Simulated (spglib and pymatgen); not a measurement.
Zr6CoBi2 in P-62m

Space group P-62m (No. 189); a = b = 7.9101 Å, c = 3.6648 Å, α = β = 90.00°, γ = 120.00°

```csv
atom,site,symmetry,x,y,z
Zr,3g,m2m,0.7652,0.7652,0.5000
Zr,3f,m2m,0.0000,0.6052,0.0000
Co,1a,-62m,0.0000,0.0000,0.0000
Bi,2d,-6..,0.3333,0.6667,0.5000
```

### Question
Do the factor-group analysis of the Γ-point phonons.

### Answer
Point group -6m2, 9 atoms in the primitive cell, 27 modes. Γ = 2A1' + 2A2' + 7E' + A1'' + 4A2'' + 2E''. Acoustic: E' + A2''. IR active: 6E' + 3A2''. Raman active: 2A1' + 6E' + 2E''. Silent: 2A2' + A1''. (Labels as in phonopy's character tables, standard setting.)

Structure: Materials Project mp-1206046, relaxed with DFT. By spglib and pymatgen, symprec 0.01 Å.
